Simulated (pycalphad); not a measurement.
Computed with pycalphad from the COST 507 light-alloy database (1999), at 1 atm. The database dates from 1999; later assessments differ in places, in temperatures and in the compounds included. Phase fractions are per mole of atoms.

Task: Give the equilibrium state of Sn-1.06Zn (at.%) at 137 °C.

Result: BCT_A5, fraction 0.993, with 0.41 Zn at.%; HCP_ZN, fraction 0.007, with 99.99 Zn at.%.

Task: Give the equilibrium state of Sn-1.06Zn (at.%) at 227 °C.

Result: LIQUID, fraction 0.565, with 1.8 Zn at.%; BCT_A5, fraction 0.435, with 0.09 Zn at.%.

HCP_ZN is hcp (Zn); BCT_A5 is bct (Sn).
